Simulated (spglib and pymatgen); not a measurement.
CoAgO$_{2}$ in P6₃/mmc

```cif
data_Ag4Co4O8
_chemical_formula_sum 'Co4 Ag4 O8'
_space_group_name_H-M_alt 'P63/mmc'
_space_group_IT_number 194
_space_group_name_Hall '-P 6c 2c'
_cell_length_a 3.04375
_cell_length_b 3.04375
_cell_length_c 24.94071
_cell_angle_alpha 90.000
_cell_angle_beta 90.000
_cell_angle_gamma 120.000
loop_
_atom_site_label
_atom_site_type_symbol
_atom_site_symmetry_multiplicity
_atom_site_Wyckoff_symbol
_atom_site_fract_x
_atom_site_fract_y
_atom_site_fract_z
_atom_site_occupancy
Co1 Co 4 f 0.33333 0.66667 0.12500 1
Ag1 Ag 2 a 0.00000 0.00000 0.00000 1
Ag2 Ag 2 d 0.66667 0.33333 0.25000 1
O1 O 4 e 0.00000 0.00000 0.08438 1
O2 O 4 f 0.66667 0.33333 0.16561 1
```

**Question.** Do the factor-group analysis of the Γ-point phonons.

**Answer.** Point group 6/mmm, 16 atoms in the primitive cell, 48 modes. Γ = 3A1g + 4B1g + 3E1g + 4E2g + 5A2u + 4B2u + 5E1u + 4E2u. Acoustic: A2u + E1u. IR active: 4A2u + 4E1u. Raman active: 3A1g + 3E1g + 4E2g. Silent: 4B1g + 4B2u + 4E2u. (Labels as in phonopy's character tables, standard setting.)

Structure: Materials Project mp-1106049, relaxed with DFT. Analysis: spglib and pymatgen, 0.01 Å.
